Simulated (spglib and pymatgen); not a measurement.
# Sm3HoS4 in R-3m

Space group R-3m, hexagonal axes (No. 166); a = 3.9613 Å, b = 3.9613 Å, c = 39.1003 Å, α = 90.00°, β = 90.00°, γ = 120.00°

```json
[
 {"atom": "Sm", "site": "6c", "symmetry": "3m", "x": "0.0000", "y": "0.0000", "z": "0.2510"},
 {"atom": "Sm", "site": "3b", "symmetry": "-3m", "x": "0.0000", "y": "0.0000", "z": "0.5000"},
 {"atom": "Ho", "site": "3a", "symmetry": "-3m", "x": "0.0000", "y": "0.0000", "z": "0.0000"},
 {"atom": "S", "site": "6c", "symmetry": "3m", "x": "0.0000", "y": "0.0000", "z": "0.3723"},
 {"atom": "S", "site": "6c", "symmetry": "3m", "x": "0.0000", "y": "0.0000", "z": "0.1245"}
]
```

Problem. Generate every atomic position in the conventional cell.

Solution. 24 atoms, in fractional coordinates:

| atom | x | y | z |
|---|---|---|---|
| Sm | 0.0000 | 0.0000 | 0.2510 |
| Sm | 0.0000 | 0.0000 | 0.7490 |
| Sm | 0.3333 | 0.6667 | 0.4157 |
| Sm | 0.3333 | 0.6667 | 0.9177 |
| Sm | 0.6667 | 0.3333 | 0.0823 |
| Sm | 0.6667 | 0.3333 | 0.5843 |
| Sm | 0.0000 | 0.0000 | 0.5000 |
| Sm | 0.3333 | 0.6667 | 0.1667 |
| Sm | 0.6667 | 0.3333 | 0.8333 |
| Ho | 0.0000 | 0.0000 | 0.0000 |
| Ho | 0.3333 | 0.6667 | 0.6667 |
| Ho | 0.6667 | 0.3333 | 0.3333 |
| S | 0.0000 | 0.0000 | 0.3723 |
| S | 0.0000 | 0.0000 | 0.6277 |
| S | 0.3333 | 0.6667 | 0.0390 |
| S | 0.3333 | 0.6667 | 0.2944 |
| S | 0.6667 | 0.3333 | 0.7056 |
| S | 0.6667 | 0.3333 | 0.9610 |
| S | 0.0000 | 0.0000 | 0.1245 |
| S | 0.0000 | 0.0000 | 0.8755 |
| S | 0.3333 | 0.6667 | 0.5422 |
| S | 0.3333 | 0.6667 | 0.7912 |
| S | 0.6667 | 0.3333 | 0.2088 |
| S | 0.6667 | 0.3333 | 0.4578 |

The structure is the DFT-relaxed one (GGA, GGA+U or r2SCAN) of Materials Project entry mp-1219190. By spglib and pymatgen, symprec 0.01 Å.
